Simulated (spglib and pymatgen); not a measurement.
**Cs$_{3}$VF$_{6}$: one structure**

An unreduced description of a crystal follows.

```
Cs3VF6
1.0
   -1.20706    -4.93093    -4.35935
   -3.34433     0.23936     5.79078
   -9.85241     1.79432     5.83397
Cs F V
3 6 1
Cartesian
 -4.72546  -3.87807   1.08657
 -7.11935   0.32855   7.26227
-10.97692  -1.35944   5.10419
 -8.46575   0.69824   4.19292
 -7.66124  -1.87008   4.76371
 -8.96205  -1.32916   2.40053
-10.43503   0.83919   7.60276
 -5.78989   0.05891   4.17516
 -6.28618  -1.96849   2.38277
 -7.37597  -0.63512   3.28784
```

**Question.** Determine the space group and list the independent atoms.

**Answer.** Cubic, point group m-3m, Pearson symbol cF40; the primitive cell holds 10 atoms. Sites, in one of the equivalent choices of origin:

Space group Fm-3m (No. 225); a = b = c = 9.463 Å, α = β = γ = 90.00°

| atom | site | symmetry | x | y | z |
|---|---|---|---|---|---|
| Cs | 8c | -43m | 0.2500 | 0.2500 | 0.2500 |
| Cs | 4b | m-3m | 0.5000 | 0.5000 | 0.5000 |
| V | 4a | m-3m | 0.0000 | 0.0000 | 0.0000 |
| F | 24e | 4m.m | 0.0000 | 0.0000 | 0.2056 |

Structure: Materials Project mp-1206041, relaxed with DFT. (spglib and pymatgen; tolerance 0.01 Å.)
